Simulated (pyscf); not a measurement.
Thermochemistry of product channels of `[F][CH2][F]` + `[CH3]` [doublet] on the doublet surface, in eV, from CCSD(T)/def2-TZVPP + ΔMP2(QZVPP) energies (ideal gas, 1 atm, RRHO with modes under 100 cm⁻¹ raised to 100, one conformer, R ln 2 for rigid chiral ones). Structures and frequencies: ωB97X-D3(BJ)/def2-SVP in PySCF. MP2 and CC: frozen core, UHF for open shells. ΔMP2 is the change of the MP2 total energy from the triple- to the quadruple-zeta basis.

```tsv
products	ΔE	ΔH(298 K)	ΔG(900 K)	ΔG(1200 K)
`[FH]` + `[CH2][CH2][F]` [doublet]	(withheld)	-0.28	-0.42	(withheld)
`[CH3][F]` + `[CH2][F]` [doublet]	+0.38	+0.42	+0.28	+0.25
`[F][CH][F]` [doublet] + `[CH4]`	(withheld)	-0.12	-0.10	-0.09
```

Q: Some entries are withheld; supply them.

A: 
- `[FH]` + `[CH2][CH2][F]` [doublet], ΔE: -0.27
- `[FH]` + `[CH2][CH2][F]` [doublet], ΔG(1200 K): -0.49
- `[F][CH][F]` [doublet] + `[CH4]`, ΔE: -0.15

These are energies of the channels, which say nothing of barriers. The CCSD(T) − MP2 part came from the unnamed code, without density fitting, on the same reference.
